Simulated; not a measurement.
# RbTe3Br (built on the sites of a database entry of RbIO3): relaxing the cell for a phonon run

Task: relax RbTe3Br (built on the sites of a database entry of RbIO3) tightly.

Calculated with an electronic-structure code; DFT PBEsol, scalar-relativistic, plane waves, PAW.

The structure was built from a prototype and need not be the compound's stable phase.

## Step 1: Starting point

The structure is cubic, space group Pm-3m (No. 221). The conventional cell has a = 4.970 Å, b = 4.970 Å, c = 4.970 Å, α = 90.00°, β = 90.00°, γ = 90.00°. Nearest to Rb lie 12 Te at 3.51 Å and 8 Br at 4.30 Å. Br has 6 Te at 2.48 Å and 8 Rb at 4.30 Å nearest. Te has 2 Br at 2.48 Å and 4 Rb at 3.51 Å nearest. Farther neighbours and most contacts between anions are not listed.

As a file:

```cif
data_structure
_symmetry_space_group_name_H-M 'P 1'
_symmetry_Int_Tables_number 1
_cell_length_a 4.9697
_cell_length_b 4.9697
_cell_length_c 4.9697
_cell_angle_alpha 90.000
_cell_angle_beta 90.000
_cell_angle_gamma 90.000
_cell_volume 122.74
loop_
_atom_site_label
_atom_site_type_symbol
_atom_site_fract_x
_atom_site_fract_y
_atom_site_fract_z
_atom_site_occupancy
Rb1 Rb 0.00000 0.00000 0.00000 1
Br2 Br 0.50000 0.50000 0.50000 1
Te3 Te 0.50000 0.50000 0.00000 1
Te4 Te 0.00000 0.50000 0.50000 1
Te5 Te 0.50000 0.00000 0.50000 1
```

## Step 2: A coarse first look

A quick single point on a coarse mesh tells whether the cell has a gap and how far it is from rest, which sets the k mesh and smearing that follow.

File input.yaml:

```yaml
crystal:
  lattice:
    - [4.96972, 0.0, 0.0]
    - [0.0, 4.96972, 0.0]
    - [0.0, 0.0, 4.96972]
  atoms:
    - { symbol: Rb, position: [0.0, 0.0, 0.0] }
    - { symbol: Br, position: [0.5, 0.5, 0.5] }
    - { symbol: Te, position: [0.5, 0.5, 0.0] }
    - { symbol: Te, position: [0.0, 0.5, 0.5] }
    - { symbol: Te, position: [0.5, 0.0, 0.5] }
kpoints:
  mp_grid: { grid: [4, 4, 4] }
hamiltonian:
  xc: pbesol
scf:
  occupations: { method: gaussian, width: 0.1 }
output:
  forces: true
  stress: true
  eigenvalues: true
```

Started as:

```console
> dft run input.yaml --threads 8 --pin off --max-ram 14336MiB --backend cpu --events-out ev --progress --plain --runs-dir out
```

Numbers of over 12 decimals in the logs are rounded to 6 here.

The program printed:

```text
Engine: dft, aarch64-unknown-linux-gnu
Pseudopotentials: kind: paw
Pseudopotential: Rb, paw, valence charge 9, recommended cutoff 420 eV (normal), Rb.paw
Pseudopotential: Br, paw, valence charge 7, recommended cutoff 420 eV (normal), Br.paw
Pseudopotential: Te, paw, valence charge 16, recommended cutoff 420 eV (normal), Te.paw
Functional definition: PBEsol
  exchange = pbesol_x
[...]
k-point 0: bands = [... 28 lower, 10.4312, 10.4434, 10.4434, 10.4434, 13.9804, 13.9804, 13.9804, 14.8178, ... 3 higher]
  k-point 1: bands = [... 28 lower, 9.7879, 9.7936, 10.2412, 10.2412, 13.6679, 14.2360, 15.5241, 15.6113, ... 3 higher]
  k-point 2: bands = [... 28 lower, 9.2623, 9.3138, 10.0542, 10.0598, 10.0598, 14.6374, 16.3508, 16.7409, ... 3 higher]
  k-point 9: bands = [... 28 lower, 7.8954, 9.9318, 9.9318, 10.4901, 12.8505, 12.8505, 12.8505, 14.3728, ... 3 higher]
[key lines of the parts left out:]
SCF converged after 7 iterations
Free energy (F): -26654.293336 eV
Fermi energy:    11.473465 eV
P = ⅓ Tr σ = 27.9691 GPa (279.691 kbar)
```

Elapsed: 0.68 s, on 8 threads of Arm Neoverse V2, shared host; peak memory 0.52 GiB.

Numbers from this step:

| Item | Value |
| --- | --- |
| pressure | 27.97 GPa |
| volume per atom | 24.55 Å³ |
| gap on the k-mesh | 0 eV |

The coarse mesh shows no gap and a pressure of 28.0 GPa.

## Step 3: Coarse relaxation

The start is far from rest, so a relaxation with loose tolerances brings it close first.

Edit input.yaml of step 2 so:

```diff
@@ -21 +21,6 @@
   eigenvalues: true
+relax:
+  adjacent_minimum: "off"
+  f_tol: 0.05
+  max_steps: 80
+  cell: { stress_tol: 0.5 }
```

The program printed:

```text
[...]
Crystal: 5 atoms, lattice volume = 122.743 Å³
Basis set: ecut = 420 eV, 2373 PW (Γ), exchange–correlation on 72×72×72 points (8 copies of the dense FFT grid, shifted against one another)
Bands: 39, of which v1, the nominal top of the filled ones, is band 32 counted from 1 (31 counted from 0)
Symmetry: 48 space group operations
[...]
k-points: 10 of 64
[...]
F+E_penalty+E_count = -26657.67891900 eV   max|allowed force component| = 1.367e-29 eV/Å   (the final SCF, on the basis selected at the relaxed cell)
  cell:  # Å, volume = 176.5729 Å³
    - [5.610153, 0, 0]
    - [0, 5.610153, 0.0]
    - [0, 0.0, 5.610153]
  atoms:
    - { symbol: Rb, position: [0, 0, 0] }
    - { symbol: Br, position: [0.5, 0.5, 0.5] }
    - { symbol: Te, position: [0.5, 0.5, 0] }
    - { symbol: Te, position: [0, 0.5, 0.5] }
    - { symbol: Te, position: [0.5, 0, 0.5] }
[key lines of the parts left out:]
SCF converged after 6 iterations
Free energy (F): -26657.678919 eV
Fermi energy:    6.291260 eV
P = ⅓ Tr σ = 0.3451 GPa (3.451 kbar)
```

Run time: 3.9 s. Hardware: 8 threads; peak memory 0.63 GiB.

Step by step:

```
step  energy less that of the first step (eV)  largest force component (eV/Å)  pressure (GPa)  volume (Å³)
   1                                   0.0000                          0.0000           27.97       122.74
   2                                  -2.2583                          0.0000           12.27       141.58
   3                                  -3.1768                          0.0000            3.97       160.79
   4                                  -3.3480                          0.0000            0.67       173.23
   5                                  -3.3540                          0.0000           -0.05       176.57
  6*                                  -3.3856                          0.0000            0.35       176.57
```

Relaxation steps marked * repeat the geometry before them on a plane-wave basis chosen anew for their cell, so energy and pressure can jump there.

Forces are held to the 48 operations that the run works with; a distortion that breaks them can't arise in this run.

```
     cell as run  before  after   change
           a (Å)   4.970  5.610  +12.9 %
           b (Å)   4.970  5.610  +12.9 %
           c (Å)   4.970  5.610  +12.9 %
volume (Å³/atom)   24.55  35.31  +43.9 %
```

Final coordinates:

```xyz
5
Lattice="5.6102 0.0000 0.0000 0.0000 5.6102 0.0000 0.0000 0.0000 5.6102" Properties=species:S:1:pos:R:3 pbc="T T T"
Rb    0.0000    0.0000    0.0000
Br    2.8051    2.8051    2.8051
Te    2.8051    2.8051    0.0000
Te    0.0000    2.8051    2.8051
Te    2.8051    0.0000    2.8051
```

This step gave:

```yaml
pressure: 0.3451 GPa
volume_per_atom: 35.31 Å³
```

In this step the volume went from 24.55 to 35.31 Å³/atom.

## Step 4: Bringing the structure to rest

Harmonic phonons are second derivatives at a point where the forces vanish, and they are wanted at zero stress, so atoms and cell are relaxed first.

input.yaml, the sections that differ from step 3:

```yaml
crystal:
  lattice:
    - [5.6101527209, 0.0, 0.0]
    - [0.0, 5.6101527209, 0.0]
    - [0.0, 0.0, 5.6101527209]
  atoms:
    - { symbol: Rb, position: [0.0, 0.0, 0.0] }
    - { symbol: Br, position: [0.5, 0.5, 0.5] }
    - { symbol: Te, position: [0.5, 0.5, 0.0] }
    - { symbol: Te, position: [0.0, 0.5, 0.5] }
    - { symbol: Te, position: [0.5, 0.0, 0.5] }
kpoints:
  mp_grid: { grid: [6, 6, 6] }
relax:
  adjacent_minimum: "off"
  f_tol: 0.005
  max_steps: 80
  cell: { stress_tol: 0.05 }
# hamiltonian, scf, output: as in step 3
```

The program printed:

```text
[...]
Crystal: 5 atoms, lattice volume = 176.573 Å³
Basis set: ecut = 420 eV, 3407 PW (Γ), exchange–correlation on 80×80×80 points (8 copies of the dense FFT grid, shifted against one another)
Bands: 39, of which v1, the nominal top of the filled ones, is band 32 counted from 1 (31 counted from 0)
[... 1 set-up line left out ...]
[...]
k-points: 20 of 216
[...]
SCF iter   1: F=—  HF=-26657.364020 eV  |F-HF|=—  |Δ(HF+E_count)|=         —  Δρ=4.32e-3  dr2=6.86e-2  ethr=1.77e-3  ⟨swp⟩=9.1  Hψ=3704  notcnv=0  defer=1
[...]
SCF iter   8: F=-26657.345486 eV  HF=-26657.345486 eV  |F-HF|=3.18e-9  |Δ(HF+E_count)|=   6.04e-9  Δρ=3.58e-6  dr2=1.61e-8  ethr=1.56e-10  ⟨swp⟩=11.7  Hψ=3893  notcnv=0
SCF 1 converged in 8 iterations: F = -26657.345486 eV  dr2 = 1.61e-8
[...]
relax step   1: F+E_penalty+E_count = -26657.34548612 eV  Δ(F+E_penalty+E_count) = +0.000e0 eV  max|allowed force component| = 2.514e-29 eV/Å  Δτ_max = 0.0000 Å  P = +0.874 GPa  Ω = 176.573 Å³  (8 SCF iters, dr2 threshold 1.00e-7 eV, accepted)
Crystal: 5 atoms, lattice volume = 180.540 Å³
Basis set: ecut = 420 eV, 3575 PW (Γ), exchange–correlation on 80×80×80 points (8 copies of the dense FFT grid, shifted against one another)
[...]
SCF iter   6: F=-26657.358266 eV  HF=-26657.358266 eV  |F-HF|=4.03e-9  |Δ(HF+E_count)|=   5.83e-7  Δρ=4.67e-6  dr2=3.12e-8  ethr=7.81e-10  ⟨swp⟩=8.3  Hψ=3515  notcnv=0
SCF 2 converged in 6 iterations: F = -26657.358266 eV  dr2 = 3.12e-8
[...]
relax step   2: F+E_penalty+E_count = -26657.35826582 eV  Δ(F+E_penalty+E_count) = -1.278e-2 eV  max|allowed force component| = 1.870e-29 eV/Å  Δτ_max = 0.0000 Å  P = +0.211 GPa  Ω = 180.540 Å³  energy of the carried Pulay correction = -4.626e-4 eV  (6 SCF iters, dr2 threshold 5.00e-7 eV, accepted)
Crystal: 5 atoms, lattice volume = 181.836 Å³
[...]
SCF iter   5: F=-26657.359016 eV  HF=-26657.359016 eV  |F-HF|=5.66e-8  |Δ(HF+E_count)|=   3.77e-6  Δρ=7.97e-6  dr2=8.29e-8  ethr=1.73e-10  ⟨swp⟩=7.0  Hψ=4273  notcnv=0
SCF 3 converged in 5 iterations: F = -26657.359016 eV  dr2 = 8.29e-8
[...]
relax step   3: F+E_penalty+E_count = -26657.35901625 eV  Δ(F+E_penalty+E_count) = -7.504e-4 eV  max|allowed force component| = 4.034e-29 eV/Å  Δτ_max = 0.0000 Å  P = +0.013 GPa  Ω = 181.836 Å³  energy of the carried Pulay correction = -6.102e-4 eV  (5 SCF iters, dr2 threshold 1.11e-7 eV, accepted)
[...]
SCF iter   7: F=-26657.359620 eV  HF=-26657.359620 eV  |F-HF|=1.46e-11  |Δ(HF+E_count)|=  4.00e-11  Δρ=6.31e-8  dr2=8.97e-12  ethr=1.00e-12  ⟨swp⟩=6.4  Hψ=3192  notcnv=0
SCF 4 converged in 7 iterations: F = -26657.359620 eV  dr2 = 8.97e-12
relax step   4: F+E_penalty+E_count = -26657.35962043 eV  Δ(F+E_penalty+E_count) = -6.042e-4 eV  max|allowed force component| = 6.253e-29 eV/Å  Δτ_max = 0.0000 Å  P = +0.012 GPa  Ω = 181.836 Å³  stress off target by 1.20e-2 GPa  SCF on the basis re-selected at this cell (its energy is not comparable with the rows above)  (7 SCF iters)
[...]
SCF converged after 7 iterations
Free energy (F): -26657.359620 eV
[...]
Internal energy: -26657.331834 eV  (E = F + TS)
E sigma→0 (E₀):  -26657.345727 eV
Entropy (-TS):   -0.027787 eV (-5.557 meV/atom)
Fermi energy:    5.828827 eV
[...]
--- Stress (GPa, compression-positive) ---
        0.012049       0.000000      -0.000000
        0.000000       0.012049      -0.000000
       -0.000000      -0.000000       0.012049
  P = ⅓ Tr σ = 0.0120 GPa (0.120 kbar)
--- Band table (eV; the first three rows and the last of 20) ---
  k-point 0: bands = [... 28 lower, 5.1414, 5.3492, 5.3492, 5.3492, 8.7656, 8.7656, 8.7656, 9.1965, ... 3 higher]
  k-point 1: bands = [... 28 lower, 5.0390, 5.2143, 5.2491, 5.2491, 7.7557, 8.7464, 8.7464, 9.6149, ... 3 higher]
  k-point 2: bands = [... 28 lower, 4.7681, 4.9787, 5.1650, 5.1650, 5.8815, 8.7360, 8.7360, 10.1272, ... 3 higher]
  k-point 19: bands = [... 28 lower, 3.3215, 4.3743, 4.8978, 4.8978, 6.5921, 6.5921, 6.5921, 9.2261, ... 3 higher]
--- Relaxed structure (3 steps of the walk, 3 accepted, 1 SCFs on fresh bases) ---
[...]
cell:  # Å, volume = 181.8363 Å³
    - [5.665352, 0, 0]
    - [0, 5.665352, 0.0]
    - [0, 0.0, 5.665352]
  atoms:
    - { symbol: Rb, position: [0, 0, 0] }
    - { symbol: Br, position: [0.500000, 0.500000, 0.500000] }
    - { symbol: Te, position: [0.500000, 0.500000, 0] }
    - { symbol: Te, position: [0, 0.500000, 0.500000] }
    - { symbol: Te, position: [0.500000, 0, 0.500000] }
```

It took 5 s on 8 threads; peak memory 0.71 GiB.

The steps of the relaxation:

```
step  energy less that of the first step (eV)  largest force component (eV/Å)  pressure (GPa)  volume (Å³)
   1                                   0.0000                          0.0000            0.87       176.57
   2                                  -0.0128                          0.0000            0.21       180.54
   3                                  -0.0135                          0.0000            0.01       181.84
  4*                                  -0.0141                          0.0000            0.01       181.84
```

Relaxation steps marked * repeat the geometry before them on a plane-wave basis chosen anew for their cell, so energy and pressure can jump there.

Forces are held to the 48 operations that the run works with; a distortion that breaks them can't arise in this run.

```
conventional cell, symmetrised  before  after  change
                         a (Å)   5.610  5.665  +1.0 %
                         b (Å)   5.610  5.665  +1.0 %
                         c (Å)   5.610  5.665  +1.0 %
              volume (Å³/atom)   35.31  36.37  +3.0 %
```

The relaxed structure:

```xyz
5
Lattice="5.6654 0.0000 0.0000 0.0000 5.6654 0.0000 0.0000 0.0000 5.6654" Properties=species:S:1:pos:R:3 pbc="T T T"
Rb    0.0000    0.0000    0.0000
Br    2.8327    2.8327    2.8327
Te    2.8327    2.8327    0.0000
Te    0.0000    2.8327    2.8327
Te    2.8327    0.0000    2.8327
```

Numbers from this step:

| Quantity | Value |
| --- | --- |
| pressure | 0.01205 GPa |
| volume per atom | 36.37 Å³ |

In this step the volume went from 35.31 to 36.37 Å³/atom.

## Step 5: Relaxing to small forces for the phonons

Phonons need a cell at rest on their own settings, so the relaxation is repeated with tight tolerances on forces and stress on the k mesh and occupations of the first response run.

File input.yaml:

```yaml
crystal:
  lattice:
    - [5.6653518454, 0.0, 0.0]
    - [0.0, 5.6653518454, 0.0]
    - [0.0, 0.0, 5.6653518454]
  atoms:
    - { symbol: Rb, position: [0.0, 0.0, 0.0] }
    - { symbol: Br, position: [0.5, 0.5, 0.5] }
    - { symbol: Te, position: [0.5, 0.5, 0.0] }
    - { symbol: Te, position: [0.0, 0.5, 0.5] }
    - { symbol: Te, position: [0.5, 0.0, 0.5] }
kpoints:
  mp_grid: { grid: [6, 6, 6] }
hamiltonian:
  xc: pbesol
scf:
  occupations: { method: methfessel_paxton, width: 0.2 }
output:
  forces: true
  stress: true
  eigenvalues: true
relax:
  adjacent_minimum: "off"
  f_tol: 0.001
  max_steps: 60
  cell: { stress_tol: 0.01 }
```

The program printed:

```text
[...]
Crystal: 5 atoms, lattice volume = 181.836 Å³
Basis set: ecut = 420 eV, 3575 PW (Γ), exchange–correlation on 80×80×80 points (8 copies of the dense FFT grid, shifted against one another)
Bands: 39, of which v1, the nominal top of the filled ones, is band 32 counted from 1 (31 counted from 0)
[... 1 set-up line left out ...]
[...]
k-points: 20 of 216
[...]
--- Relaxed structure (3 steps of the walk, 3 accepted, 1 SCFs on fresh bases) ---
[...]
cell:  # Å, volume = 181.3822 Å³
    - [5.660632, 0, 0]
    - [0, 5.660632, 0.0]
    - [0, 0.0, 5.660632]
  atoms:
    - { symbol: Rb, position: [0, 0, 0] }
    - { symbol: Br, position: [0.5, 0.5, 0.5] }
    - { symbol: Te, position: [0.5, 0.5, 0] }
    - { symbol: Te, position: [0, 0.5, 0.5] }
    - { symbol: Te, position: [0.5, 0, 0.5] }
[key lines of the parts left out:]
SCF converged after 7 iterations
Free energy (F): -26657.342356 eV
Fermi energy:    5.836789 eV
P = ⅓ Tr σ = 0.0002 GPa (0.002 kbar)
```

The job ended after 5.1 s (8 threads; peak memory 0.71 GiB; 36 s of CPU time).

Little changed from the start: no atom moved by 0.005 Å and no cell edge by 0.1 %.

This step gave:

| Property | Result |
| --- | --- |
| pressure | 1.66e-4 GPa |
| volume per atom | 36.28 Å³ |

The forces vanish by symmetry and the pressure is 0.000 GPa, within the tolerances set. The cell now holds 36.28 Å³/atom.

## Step 6: Outcome

```yaml
space_group_after_relaxation_within_0p01_a: Pm-3m
lattice_constant_a: 5.661 Å
lattice_constant_b: 5.661 Å
lattice_constant_c: 5.661 Å
volume_per_atom: 36.3 Å³
```

**Reading.** The forces vanish by symmetry and the pressure is 0.000 GPa, within the tolerances set. The cell now holds 36.28 Å³/atom. The relaxation keeps the symmetry of its start, so it says nothing on stability against lower symmetry. Spin-orbit coupling is left out, which can matter for the heavy elements here. The starting cell was built on a prototype and not taken from a measurement, so the phase need not exist.

[Logs are printed without paths, hosts, clocks, repeated set-up lines and the standing remarks that a program may print on its own settings, such as how far it seeks lower states.]

[Hosts, paths, dates, database ids (printed as entryN), source tags and the programs' standing remarks are cut or masked in the printed files.]
